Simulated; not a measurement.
# Converging the field response of a PbZrO3 (001), PbO faces film, part 2 of 3

Which settings does the induced dipole of a PbZrO3 (001), PbO faces film need, and which can be cut?

Plane-wave DFT, PBE, built-in PAW (the session's first sound run).

So far, equivalent conductor thickness p/(ε₀AE) (Å): step 2 (single point, setting first choice) 9.67; step 3 (run, box 26.3 Å) 9.68; step 4 (run, box 26.3 Å (run 2)) 9.68; step 5 (single point, box 26.3 Å) 9.67; step 6 (other k-mesh) 10.7.

### Step 7. Single point, box 26.3 Å (run 2)

File input.yaml:

```yaml
crystal:
  lattice:
    - [4.16, 0.0, 0.0]
    - [0.0, 4.16, 0.0]
    - [0.0, 0.0, 26.32]
  atoms:
    - { symbol: Pb, position: [0.0, 0.0, 0.3419452888] }
    - { symbol: O, position: [0.5, 0.5, 0.3419452888] }
    - { symbol: Zr, position: [0.5, 0.5, 0.4209726444] }
    - { symbol: O, position: [0.0, 0.5, 0.4209726444] }
    - { symbol: O, position: [0.5, 0.0, 0.4209726444] }
    - { symbol: Pb, position: [0.0, 0.0, 0.5] }
    - { symbol: O, position: [0.5, 0.5, 0.5] }
    - { symbol: Zr, position: [0.5, 0.5, 0.5790273556] }
    - { symbol: O, position: [0.0, 0.5, 0.5790273556] }
    - { symbol: O, position: [0.5, 0.0, 0.5790273556] }
    - { symbol: Pb, position: [0.0, 0.0, 0.6580547112] }
    - { symbol: O, position: [0.5, 0.5, 0.6580547112] }
kpoints:
  mp_grid: { grid: [2, 2, 1] }
hamiltonian:
  xc: pbe
scf:
  occupations: { method: fixed }
  convergence: { dr2_threshold: 1.0e-10 }
efield:
  axis: 3
  dipole_correction: true
  ramp_position: 0.97
  ramp_width: 0.06
  amplitude: 0.1
output:
  write_potential: true
  write_density: true
  volumetric_format: npy
```

Command:

```bash
$ dft run input.yaml --threads 4 --pin off --max-ram 6144MiB --backend cpu --events-out ev --progress --plain --runs-dir out
```

Numbers of over 12 decimals in the logs are rounded to 6 here.

Log:

```text
[...]
Crystal: 12 atoms, lattice volume = 455.483 Å³
Basis set: ecut = 420 eV, 8831 PW (Γ)
Bands: 66, of which v1, the nominal top of the filled ones, is band 54 counted from 1 (53 counted from 0)
Symmetry: 8 space group operations
k-points: 3 of 4
[...]
Work function:   not extracted (applied field tilts the vacuum); planar V_es + V_field profile in the machine report
[...]
--- Band table (eV) ---
  k-point 0: bands = [... 50 lower, 0.4037, 0.4037, 0.5396, 0.8728, 2.8264, 3.4953, 4.5014, 4.5585, ... 8 higher]
  k-point 1: bands = [... 50 lower, 0.6091, 0.7168, 1.1165, 1.2553, 2.8842, 3.3865, 3.8905, 4.0314, ... 8 higher]
  k-point 2: bands = [... 50 lower, 0.7065, 0.7407, 0.7407, 0.7429, 4.1828, 4.4742, 5.1154, 5.1154, ... 8 higher]
[key lines of the parts left out:]
SCF converged after 17 iterations
Free energy (F): -48065.192929 eV
Fermi energy:    1.255336 eV
Dipole field:    D = 0.037456 V/Å  (p = 0.094282 e·Å, saw-weighted, corrected)
```

Elapsed: 1.8 s, on 4 threads of Intel Xeon 6975P-C (Granite Rapids), shared host; peak memory 0.8 GiB; 6.2 s of CPU time.

The dipole corresponds to a conductor 9.858 Å thick, +1.90 % from the first choice, at 0.23 times its CPU time.

### Step 8. Run, box 26.3 Å (run 4)

Edit input.yaml of step 7 so:

```diff
@@ -19,3 +19,3 @@
 kpoints:
-  mp_grid: { grid: [2, 2, 1] }
+  mp_grid: { grid: [3, 3, 1] }
 hamiltonian:
```

Log:

```text
[...]
Crystal: 12 atoms, lattice volume = 455.483 Å³
Basis set: ecut = 420 eV, 8831 PW (Γ)
Bands: 66, of which v1, the nominal top of the filled ones, is band 54 counted from 1 (53 counted from 0)
Symmetry: 8 space group operations
k-points: 3 of 9
[...]
Work function:   not extracted (applied field tilts the vacuum); planar V_es + V_field profile in the machine report
[...]
--- Band table (eV) ---
  k-point 0: bands = [... 50 lower, 0.4069, 0.4069, 0.5270, 0.8405, 2.8385, 3.5080, 4.5759, 4.6378, ... 8 higher]
  k-point 1: bands = [... 50 lower, 0.4939, 0.6498, 0.7825, 0.8790, 3.6473, 3.7796, 3.8346, 3.9708, ... 8 higher]
  k-point 2: bands = [... 50 lower, 0.4583, 0.6505, 0.7119, 0.7993, 3.7287, 3.8751, 4.3307, 4.3969, ... 8 higher]
[key lines of the parts left out:]
SCF converged after 17 iterations
Free energy (F): -48065.959629 eV
Fermi energy:    0.878951 eV
Dipole field:    D = 0.036805 V/Å  (p = 0.092644 e·Å, saw-weighted, corrected)
```

It took 2.4 s on 4 threads; peak memory 0.74 GiB.

The dipole corresponds to a conductor 9.687 Å thick, +0.13 % from the first choice, at 0.32 times its CPU time.

### Step 9. Run, box 26.3 Å (run 5)

Edit input.yaml of step 8 so:

```diff
@@ -19,3 +19,3 @@
 kpoints:
-  mp_grid: { grid: [3, 3, 1] }
+  mp_grid: { grid: [12, 12, 1] }
 hamiltonian:
```

Log:

```text
[...]
Crystal: 12 atoms, lattice volume = 455.483 Å³
Basis set: ecut = 420 eV, 8831 PW (Γ)
Bands: 66, of which v1, the nominal top of the filled ones, is band 54 counted from 1 (53 counted from 0)
Symmetry: 8 space group operations
k-points: 28 of 144
[...]
k-point 0: bands = [... 50 lower, 0.4001, 0.4001, 0.5348, 0.8570, 2.8374, 3.5052, 4.5883, 4.6510, ... 8 higher]
  k-point 1: bands = [... 50 lower, 0.2695, 0.3983, 0.5114, 0.8626, 2.9326, 3.5163, 4.7251, 4.7886, ... 8 higher]
  k-point 2: bands = [... 50 lower, 0.3450, 0.4111, 0.4260, 0.8562, 3.1687, 3.5523, 4.9318, 5.0786, ... 8 higher]
  k-point 27: bands = [... 50 lower, 0.7105, 0.7270, 0.7458, 0.7458, 4.1986, 4.4927, 5.0988, 5.0988, ... 8 higher]
[key lines of the parts left out:]
SCF converged after 17 iterations
Free energy (F): -48065.989860 eV
Fermi energy:    1.205022 eV
Dipole field:    D = 0.036762 V/Å  (p = 0.092536 e·Å, saw-weighted, corrected)
```

The job ended after 19 s (4 threads; peak memory 1.4 GiB).

The dipole corresponds to a conductor 9.676 Å thick, +0.02 % from the first choice, at 2.8 times its CPU time.

### Step 10. Run, box 18.3 Å

The cell differs from the one that the last finished run ended in (c 26.320 → 18.320 Å).

input.yaml, the sections that differ from step 9:

```yaml
crystal:
  lattice:
    - [4.16, 0.0, 0.0]
    - [0.0, 4.16, 0.0]
    - [0.0, 0.0, 18.32]
  atoms:
    - { symbol: Pb, position: [0.0, 0.0, 0.2729257642] }
    - { symbol: O, position: [0.5, 0.5, 0.2729257642] }
    - { symbol: Zr, position: [0.5, 0.5, 0.3864628821] }
    - { symbol: O, position: [0.0, 0.5, 0.3864628821] }
    - { symbol: O, position: [0.5, 0.0, 0.3864628821] }
    - { symbol: Pb, position: [0.0, 0.0, 0.5] }
    - { symbol: O, position: [0.5, 0.5, 0.5] }
    - { symbol: Zr, position: [0.5, 0.5, 0.6135371179] }
    - { symbol: O, position: [0.0, 0.5, 0.6135371179] }
    - { symbol: O, position: [0.5, 0.0, 0.6135371179] }
    - { symbol: Pb, position: [0.0, 0.0, 0.7270742358] }
    - { symbol: O, position: [0.5, 0.5, 0.7270742358] }
kpoints:
  mp_grid: { grid: [6, 6, 1] }
# hamiltonian, scf, efield, output: as in step 9
```

Log:

```text
[...]
Crystal: 12 atoms, lattice volume = 317.039 Å³
Basis set: ecut = 420 eV, 6141 PW (Γ)
Bands: 66, of which v1, the nominal top of the filled ones, is band 54 counted from 1 (53 counted from 0)
Symmetry: 8 space group operations
k-points: 10 of 36
[...]
k-point 0: bands = [... 50 lower, 2.8651, 2.8651, 3.0001, 3.3226, 5.3107, 5.9442, 7.0529, 7.1158, ... 8 higher]
  k-point 1: bands = [... 50 lower, 2.8103, 2.8763, 2.8911, 3.3218, 5.6432, 5.9973, 7.4487, 7.5433, ... 8 higher]
  k-point 2: bands = [... 50 lower, 2.9687, 3.1368, 3.2659, 3.3662, 6.1047, 6.2466, 6.2942, 6.4378, ... 8 higher]
  k-point 9: bands = [... 50 lower, 3.1757, 3.1919, 3.2107, 3.2107, 6.6644, 6.9555, 7.5638, 7.5638, ... 8 higher]
[key lines of the parts left out:]
SCF converged after 16 iterations
Free energy (F): -48065.988697 eV
Fermi energy:    3.670499 eV
Dipole field:    D = 0.052759 V/Å  (p = 0.092437 e·Å, saw-weighted, corrected)
```

Run time: 4.4 s. Hardware: 4 threads; peak memory 0.84 GiB.

The dipole corresponds to a conductor 9.665 Å thick, -0.09 % from the first choice, at 0.62 times its CPU time.

### Step 11. Single point, box 22.3 Å

The cell differs from the one that the last finished run ended in (c 18.320 → 22.320 Å).

input.yaml, the sections that differ from step 10:

```yaml
crystal:
  lattice:
    - [4.16, 0.0, 0.0]
    - [0.0, 4.16, 0.0]
    - [0.0, 0.0, 22.32]
  atoms:
    - { symbol: Pb, position: [0.0, 0.0, 0.3136200717] }
    - { symbol: O, position: [0.5, 0.5, 0.3136200717] }
    - { symbol: Zr, position: [0.5, 0.5, 0.4068100358] }
    - { symbol: O, position: [0.0, 0.5, 0.4068100358] }
    - { symbol: O, position: [0.5, 0.0, 0.4068100358] }
    - { symbol: Pb, position: [0.0, 0.0, 0.5] }
    - { symbol: O, position: [0.5, 0.5, 0.5] }
    - { symbol: Zr, position: [0.5, 0.5, 0.5931899642] }
    - { symbol: O, position: [0.0, 0.5, 0.5931899642] }
    - { symbol: O, position: [0.5, 0.0, 0.5931899642] }
    - { symbol: Pb, position: [0.0, 0.0, 0.6863799283] }
    - { symbol: O, position: [0.5, 0.5, 0.6863799283] }
# kpoints, hamiltonian, scf, efield, output: as in step 10
```

Log:

```text
[...]
Crystal: 12 atoms, lattice volume = 386.261 Å³
Basis set: ecut = 420 eV, 7491 PW (Γ)
Bands: 66, of which v1, the nominal top of the filled ones, is band 54 counted from 1 (53 counted from 0)
Symmetry: 8 space group operations
k-points: 10 of 36
[...]
k-point 0: bands = [... 50 lower, 1.4119, 1.4119, 1.5464, 1.8688, 3.8490, 4.5151, 5.5996, 5.6624, ... 8 higher]
  k-point 1: bands = [... 50 lower, 1.3570, 1.4230, 1.4376, 1.8679, 4.1803, 4.5627, 5.9531, 6.0900, ... 8 higher]
  k-point 2: bands = [... 50 lower, 1.5155, 1.6832, 1.8126, 1.9128, 4.6531, 4.7888, 4.8440, 4.9838, ... 8 higher]
  k-point 9: bands = [... 50 lower, 1.7218, 1.7387, 1.7574, 1.7574, 5.2099, 5.5040, 6.1104, 6.1104, ... 8 higher]
[key lines of the parts left out:]
SCF converged after 17 iterations
Free energy (F): -48065.988881 eV
Fermi energy:    2.217176 eV
Dipole field:    D = 0.043343 V/Å  (p = 0.092520 e·Å, saw-weighted, corrected)
```

Wall time 5.4 s (4 threads); peak memory 0.94 GiB; 20 s of CPU time.

The dipole corresponds to a conductor 9.674 Å thick, -0.00 % from the first choice, at 0.77 times its CPU time.

### Step 12. Run, box 34.3 Å

The cell differs from the one that the last finished run ended in (c 22.320 → 34.320 Å).

input.yaml, the sections that differ from step 11:

```yaml
crystal:
  lattice:
    - [4.16, 0.0, 0.0]
    - [0.0, 4.16, 0.0]
    - [0.0, 0.0, 34.32]
  atoms:
    - { symbol: Pb, position: [0.0, 0.0, 0.3787878788] }
    - { symbol: O, position: [0.5, 0.5, 0.3787878788] }
    - { symbol: Zr, position: [0.5, 0.5, 0.4393939394] }
    - { symbol: O, position: [0.0, 0.5, 0.4393939394] }
    - { symbol: O, position: [0.5, 0.0, 0.4393939394] }
    - { symbol: Pb, position: [0.0, 0.0, 0.5] }
    - { symbol: O, position: [0.5, 0.5, 0.5] }
    - { symbol: Zr, position: [0.5, 0.5, 0.5606060606] }
    - { symbol: O, position: [0.0, 0.5, 0.5606060606] }
    - { symbol: O, position: [0.5, 0.0, 0.5606060606] }
    - { symbol: Pb, position: [0.0, 0.0, 0.6212121212] }
    - { symbol: O, position: [0.5, 0.5, 0.6212121212] }
# kpoints, hamiltonian, scf, efield, output: as in step 11
```

Log:

```text
[...]
Crystal: 12 atoms, lattice volume = 593.928 Å³
Basis set: ecut = 420 eV, 11523 PW (Γ)
Bands: 66, of which v1, the nominal top of the filled ones, is band 54 counted from 1 (53 counted from 0)
Symmetry: 8 space group operations
k-points: 10 of 36
[...]
k-point 0: bands = [... 50 lower, -0.9150, -0.9150, -0.7802, -0.4579, 1.5222, 2.1904, 3.2728, 3.3356, ... 8 higher]
  k-point 1: bands = [... 50 lower, -0.9698, -0.9038, -0.8890, -0.4586, 1.8535, 2.2374, 3.6137, 3.7632, ... 8 higher]
  k-point 2: bands = [... 50 lower, -0.8113, -0.6434, -0.5142, -0.4140, 2.3267, 2.4620, 2.5176, 2.6570, ... 8 higher]
  k-point 9: bands = [... 50 lower, -0.6045, -0.5881, -0.5694, -0.5694, 2.8831, 3.1772, 3.7836, 3.7836, ... 8 higher]
[key lines of the parts left out:]
SCF converged after 17 iterations
Free energy (F): -48065.988864 eV
Fermi energy:    -0.109572 eV
Dipole field:    D = 0.028186 V/Å  (p = 0.092512 e·Å, saw-weighted, corrected)
```

The job ended after 8.7 s (4 threads; peak memory 1.3 GiB; 33 s of CPU time).

The dipole corresponds to a conductor 9.673 Å thick, -0.01 % from the first choice, at 1.2 times its CPU time.

### Step 13. Single point, box 26.3 Å (run 3)

input.yaml, the sections that differ from step 12:

```yaml
crystal:
  lattice:
    - [4.16, 0.0, 0.0]
    - [0.0, 4.16, 0.0]
    - [0.0, 0.0, 26.32]
  atoms:
    - { symbol: Pb, position: [0.0, 0.0, 0.3419452888] }
    - { symbol: O, position: [0.5, 0.5, 0.3419452888] }
    - { symbol: Zr, position: [0.5, 0.5, 0.4209726444] }
    - { symbol: O, position: [0.0, 0.5, 0.4209726444] }
    - { symbol: O, position: [0.5, 0.0, 0.4209726444] }
    - { symbol: Pb, position: [0.0, 0.0, 0.5] }
    - { symbol: O, position: [0.5, 0.5, 0.5] }
    - { symbol: Zr, position: [0.5, 0.5, 0.5790273556] }
    - { symbol: O, position: [0.0, 0.5, 0.5790273556] }
    - { symbol: O, position: [0.5, 0.0, 0.5790273556] }
    - { symbol: Pb, position: [0.0, 0.0, 0.6580547112] }
    - { symbol: O, position: [0.5, 0.5, 0.6580547112] }
efield:
  axis: 3
  dipole_correction: true
  ramp_position: 0.97
  ramp_width: 0.06
  amplitude: 0.005
# kpoints, hamiltonian, scf, output: as in step 12
```

Log:

```text
[...]
Crystal: 12 atoms, lattice volume = 455.483 Å³
Basis set: ecut = 420 eV, 8831 PW (Γ)
Bands: 66, of which v1, the nominal top of the filled ones, is band 54 counted from 1 (53 counted from 0)
Symmetry: 8 space group operations
k-points: 10 of 36
[...]
k-point 0: bands = [... 50 lower, 0.3924, 0.3924, 0.5399, 0.8536, 2.8463, 3.5026, 4.6087, 4.6320, ... 8 higher]
  k-point 1: bands = [... 50 lower, 0.3160, 0.4061, 0.4294, 0.8536, 3.1851, 3.5411, 4.9470, 5.0961, ... 8 higher]
  k-point 2: bands = [... 50 lower, 0.4979, 0.6769, 0.8096, 0.8859, 3.6957, 3.7426, 3.8391, 3.9520, ... 8 higher]
  k-point 9: bands = [... 50 lower, 0.7043, 0.7075, 0.7448, 0.7448, 4.2159, 4.4768, 5.1510, 5.1510, ... 8 higher]
[key lines of the parts left out:]
SCF converged after 16 iterations
Free energy (F): -48065.984155 eV
Fermi energy:    1.188280 eV
Dipole field:    D = 0.001837 V/Å  (p = 0.004623 e·Å, saw-weighted, corrected)
```

Wall time 6.5 s (4 threads); peak memory 1.1 GiB.

The dipole corresponds to a conductor 9.669 Å thick, -0.06 % from the first choice, at 0.91 times its CPU time.

### Step 14. Single point, box 26.3 Å (run 4)

Edit input.yaml of step 13 so:

```diff
@@ -30,3 +30,3 @@
   ramp_width: 0.06
-  amplitude: 0.005
+  amplitude: 0.03
 output:
```

Log:

```text
[...]
Crystal: 12 atoms, lattice volume = 455.483 Å³
Basis set: ecut = 420 eV, 8831 PW (Γ)
Bands: 66, of which v1, the nominal top of the filled ones, is band 54 counted from 1 (53 counted from 0)
Symmetry: 8 space group operations
k-points: 10 of 36
[...]
k-point 0: bands = [... 50 lower, 0.3932, 0.3932, 0.5394, 0.8539, 2.8455, 3.5028, 4.6058, 4.6348, ... 8 higher]
  k-point 1: bands = [... 50 lower, 0.3203, 0.4066, 0.4291, 0.8539, 3.1836, 3.5421, 4.9458, 5.0939, ... 8 higher]
  k-point 2: bands = [... 50 lower, 0.4985, 0.6765, 0.8087, 0.8874, 3.6876, 3.7495, 3.8378, 3.9541, ... 8 higher]
  k-point 9: bands = [... 50 lower, 0.7078, 0.7088, 0.7449, 0.7449, 4.2143, 4.4783, 5.1390, 5.1390, ... 8 higher]
[key lines of the parts left out:]
SCF converged after 17 iterations
Free energy (F): -48065.984560 eV
Fermi energy:    1.190023 eV
Dipole field:    D = 0.011026 V/Å  (p = 0.027754 e·Å, saw-weighted, corrected)
```

Wall time 6.7 s (4 threads); peak memory 1.1 GiB; 25 s of CPU time.

The dipole corresponds to a conductor 9.673 Å thick, -0.01 % from the first choice, at 0.95 times its CPU time.

### Step 15. Single point, box 26.3 Å (run 5)

Edit input.yaml of step 14 so:

```diff
@@ -30,3 +30,3 @@
   ramp_width: 0.06
-  amplitude: 0.03
+  amplitude: 0.3
 output:
```

Log:

```text
[...]
Crystal: 12 atoms, lattice volume = 455.483 Å³
Basis set: ecut = 420 eV, 8831 PW (Γ)
Bands: 66, of which v1, the nominal top of the filled ones, is band 54 counted from 1 (53 counted from 0)
Symmetry: 8 space group operations
k-points: 10 of 36
[...]
k-point 0: bands = [... 50 lower, 0.4417, 0.4417, 0.5012, 0.8855, 2.7681, 3.5171, 4.3287, 4.5267, ... 8 higher]
  k-point 1: bands = [... 50 lower, 0.3918, 0.4388, 0.4471, 0.8803, 3.0586, 3.6171, 4.5362, 4.9864, ... 8 higher]
  k-point 2: bands = [... 50 lower, 0.5445, 0.6268, 0.7926, 0.9723, 3.4788, 3.7101, 3.9284, 4.0659, ... 8 higher]
  k-point 9: bands = [... 50 lower, 0.7375, 0.7569, 0.7569, 0.7798, 4.0972, 4.5809, 4.9776, 4.9776, ... 8 higher]
[key lines of the parts left out:]
SCF converged after 17 iterations
Free energy (F): -48066.025789 eV
Fermi energy:    1.284198 eV
Dipole field:    D = 0.110333 V/Å  (p = 0.277725 e·Å, saw-weighted, corrected)
```

It took 6.5 s on 4 threads; peak memory 1.1 GiB; 25 s of CPU time.

The dipole corresponds to a conductor 9.680 Å thick, +0.06 % from the first choice, at 0.93 times its CPU time.

### Step 16. Single point, box 26.3 Å (run 6)

Edit input.yaml of step 15 so:

```diff
@@ -24,3 +24,3 @@
   occupations: { method: fixed }
-  convergence: { dr2_threshold: 1.0e-10 }
+  convergence: { dr2_threshold: 0.0001 }
 efield:
@@ -30,3 +30,3 @@
   ramp_width: 0.06
-  amplitude: 0.3
+  amplitude: 0.1
 output:
```

Log:

```text
[...]
Crystal: 12 atoms, lattice volume = 455.483 Å³
Basis set: ecut = 420 eV, 8831 PW (Γ)
Bands: 66, of which v1, the nominal top of the filled ones, is band 54 counted from 1 (53 counted from 0)
Symmetry: 8 space group operations
k-points: 10 of 36
[...]
k-point 0: bands = [... 50 lower, 0.3998, 0.3998, 0.5333, 0.8570, 2.8353, 3.5040, 4.5857, 4.6502, ... 8 higher]
  k-point 1: bands = [... 50 lower, 0.3457, 0.4109, 0.4247, 0.8562, 3.1665, 3.5514, 4.9302, 5.0761, ... 8 higher]
  k-point 2: bands = [... 50 lower, 0.5034, 0.6704, 0.7993, 0.9012, 3.6391, 3.7758, 3.8309, 3.9712, ... 8 higher]
  k-point 9: bands = [... 50 lower, 0.7105, 0.7268, 0.7454, 0.7454, 4.1965, 4.4918, 5.0951, 5.0951, ... 8 higher]
[key lines of the parts left out:]
SCF converged after 9 iterations
Free energy (F): -48065.988756 eV
Fermi energy:    1.205422 eV
Dipole field:    D = 0.037684 V/Å  (p = 0.094858 e·Å, saw-weighted, corrected)
```

The job ended after 6.1 s (4 threads; peak memory 1.1 GiB; 22 s of CPU time).

The dipole corresponds to a conductor 9.919 Å thick, +2.53 % from the first choice, at 0.84 times its CPU time.

### Step 17. Run, box 26.3 Å (run 6)

Edit input.yaml of step 16 so:

```diff
@@ -24,3 +24,3 @@
   occupations: { method: fixed }
-  convergence: { dr2_threshold: 0.0001 }
+  convergence: { dr2_threshold: 1.0e-06 }
 efield:
```

Log:

```text
[...]
Crystal: 12 atoms, lattice volume = 455.483 Å³
Basis set: ecut = 420 eV, 8831 PW (Γ)
Bands: 66, of which v1, the nominal top of the filled ones, is band 54 counted from 1 (53 counted from 0)
Symmetry: 8 space group operations
k-points: 10 of 36
[...]
k-point 0: bands = [... 50 lower, 0.4000, 0.4000, 0.5347, 0.8571, 2.8370, 3.5049, 4.5878, 4.6506, ... 8 higher]
  k-point 1: bands = [... 50 lower, 0.3454, 0.4112, 0.4260, 0.8563, 3.1683, 3.5520, 4.9315, 5.0782, ... 8 higher]
  k-point 2: bands = [... 50 lower, 0.5037, 0.6715, 0.8007, 0.9012, 3.6415, 3.7769, 3.8324, 3.9720, ... 8 higher]
  k-point 9: bands = [... 50 lower, 0.7107, 0.7268, 0.7457, 0.7457, 4.1982, 4.4924, 5.0983, 5.0983, ... 8 higher]
[key lines of the parts left out:]
SCF converged after 11 iterations
Free energy (F): -48065.988769 eV
Fermi energy:    1.205482 eV
Dipole field:    D = 0.036835 V/Å  (p = 0.092719 e·Å, saw-weighted, corrected)
```

It took 5.9 s on 4 threads; peak memory 1.1 GiB.

The dipole corresponds to a conductor 9.695 Å thick, +0.21 % from the first choice, at 0.83 times its CPU time.

[end of part 2 of 3]

[Logs are printed without paths, hosts, clocks, repeated set-up lines and the standing remarks that a program may print on its own settings, such as how far it seeks lower states.]

[Hosts, paths, dates, database ids (printed as entryN), source tags and the programs' standing remarks are cut or masked in the printed files.]

[Maps of the electrostatic potential energy from the program leave out the sawtooth potential of an applied field or a dipole correction, so their vacuum need not be flat; planar profiles and work functions include it.]
